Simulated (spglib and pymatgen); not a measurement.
## Ce2(Ga3Ir)3 in Cmcm

```cif
data_Ce8Ga36Ir12
_chemical_formula_sum 'Ce8 Ga36 Ir12'
_space_group_name_H-M_alt 'Cmcm'
_space_group_IT_number 63
_space_group_name_Hall '-C 2c 2'
_cell_length_a 13.13649
_cell_length_b 7.62759
_cell_length_c 9.47062
_cell_angle_alpha 90.000
_cell_angle_beta 90.000
_cell_angle_gamma 90.000
loop_
_atom_site_label
_atom_site_type_symbol
_atom_site_symmetry_multiplicity
_atom_site_Wyckoff_symbol
_atom_site_fract_x
_atom_site_fract_y
_atom_site_fract_z
_atom_site_occupancy
Ce1 Ce 8 g 0.33436 0.33383 0.25000 1
Ga1 Ga 4 c 0.00000 0.13047 0.25000 1
Ga2 Ga 16 h 0.16564 0.16889 0.07771 1
Ga3 Ga 8 f 0.00000 0.66516 0.06447 1
Ga4 Ga 8 g 0.10184 0.44101 0.25000 1
Ir1 Ir 8 e 0.32912 0.00000 0.00000 1
Ir2 Ir 4 a 0.00000 0.00000 0.00000 1
```

### Question
What layers does a cut along (010) meet, and what is the surface unit cell?

### Answer
Surface mesh 9.471 Å × 13.136 Å, angle 90.0°, area 124.41 Å². The stacking repeats (up to a lateral shift) every 3.814 Å. Layers (atoms within 0.1 Å grouped), per mesh:

```csv
layer,height (Å),atoms,gap to next (Å)
1,0.01,Ga6 Ce2,0.28
2,0.29,Ga,0.55
3,0.84,Ga2,0.45
4,1.29,Ir6,0.45
5,1.74,Ga2,0.55
6,2.28,Ga,0.28
7,2.56,Ga6 Ce2,1.26
```

Coordinates from mp-1213877 of the Materials Project (computed, not measured). (spglib and pymatgen; tolerance 0.01 Å.)
